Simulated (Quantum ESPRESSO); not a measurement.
Field gradients of Ba(MgAs)$_{2}$ from a PBE PAW density (pw.x of a modified build of Quantum ESPRESSO, JTH datasets) with the all-electron reconstruction of Petrilli and co-workers. The input of pw.x:

```
&CONTROL
  calculation = 'scf'
  prefix = 'x'
  pseudo_dir = './pseudo'
  outdir = './out'
  tprnfor = .true.
/
&SYSTEM
  ibrav = 0
  nat = 5
  ntyp = 3
  ecutwfc = 40
  ecutrho = 160
  occupations = 'fixed'
  nbnd = 34
/
&ELECTRONS
  conv_thr = 1e-11
/
ATOMIC_SPECIES
Ba 137.327 Ba.GGA_PBE-JTH.UPF
Mg 24.305 Mg.GGA_PBE-JTH.UPF
As 74.922 As.GGA_PBE-JTH.UPF
CELL_PARAMETERS angstrom
    4.492980078507     0.000000000000     0.000000000000
   -2.246490039254     3.891034886685     0.000000000000
    0.000000000000     0.000000000000     7.770060000000
ATOMIC_POSITIONS crystal
Ba     0.000000000000     0.000000000000     0.000000000000
Mg     0.666666666667     0.333333333333     0.377260000000
Mg     0.333333333333     0.666666666667     0.622740000000
As     0.666666666667     0.333333333333     0.724760000000
As     0.333333333333     0.666666666667     0.275240000000
K_POINTS automatic
6 6 3 0 0 0
```
The cell comes from the Materials Project (a computed structure). It is Ba(MgAs)2 in P-3m1; whether this form has been observed was not checked. Stability against distortions was not tested. Forces on the atoms reach 0.17 eV/Å at this level.

Vzz is the sum of three terms, each taken along its main axis: the smooth valence density, the ions (nucleus and frozen core) with the augmentation charges of all other spheres, and the all-electron minus smooth density in the atom's own sphere. The split hangs on the datasets.  Cores are frozen. Against all-electron runs on small test molecules, this scheme's |Vzz| missed by −8 % on As. Ba had no test against all-electron runs. Spin–orbit coupling is left out, a limit on Ba.

```csv
site,smooth valence density,ions and other spheres,own sphere,Vzz (a.u.)
Ba (atom 1),0.025,-0.031,[?],[?]
"As (atoms 4, 5)",-0.019,0.018,[?],[?]
```

Task: Fill in the missing entries.

Result: 
- Ba (atom 1), own sphere: -0.430
- Ba (atom 1), Vzz (a.u.): -0.435
- As (atoms 4, 5), own sphere: -0.050
- As (atoms 4, 5), Vzz (a.u.): -0.051
